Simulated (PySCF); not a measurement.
Gas-phase reaction: TeO2 + 3 H2 ⇌ H2Te + 2 H2O

Method: PySCF energies plus ideal-gas RRHO corrections (1 bar). † marks an energy on the PBE0/def2-TZVP geometry and frequencies. CCSD(T) freezes the core. All species are closed-shell singlets. B3LYP is the form with VWN-RPA correlation. Te: scalar-relativistic def2 core potential, no spin-orbit coupling. CCSD(T) isn't extrapolated to the basis-set limit; its ΔH°(298 K) is -415.5 kJ in def2-SVP and -344.1 kJ in def2-TZVPP. The harmonic model lacks anharmonicity and excited electronic states, which grow with temperature; levels with a mode under 35 cm⁻¹ are left out. Warning, large T1 diagnostic: TeO2 (CCSD(T)/def2-SVP†, CCSD(T)/def2-TZVPP†).

ΔH° and ΔS° at 298 K: B3LYP/def2-TZVP† -317 kJ, -58 J/K; CCSD(T)/def2-SVP† -415 kJ, -58 J/K; CCSD(T)/def2-TZVPP† -344 kJ, -58 J/K.

Task: With the heat capacities included, give log10 K (1 bar) at 1000, 1600, 1800, 2000, 2500 K from B3LYP/def2-TZVP†, CCSD(T)/def2-SVP†, CCSD(T)/def2-TZVPP†.

Result: 
| T (K) | B3LYP/def2-TZVP† | CCSD(T)/def2-SVP† | CCSD(T)/def2-TZVPP† |
|---|---|---|---|
| 1000 | 12.8 | 18.0 | 14.2 |
| 1600 | 6.2 | 9.4 | 7.1 |
| 1800 | 5.0 | 7.8 | 5.8 |
| 2000 | 4.0 | 6.6 | 4.7 |
| 2500 | 2.2 | 4.3 | 2.8 |
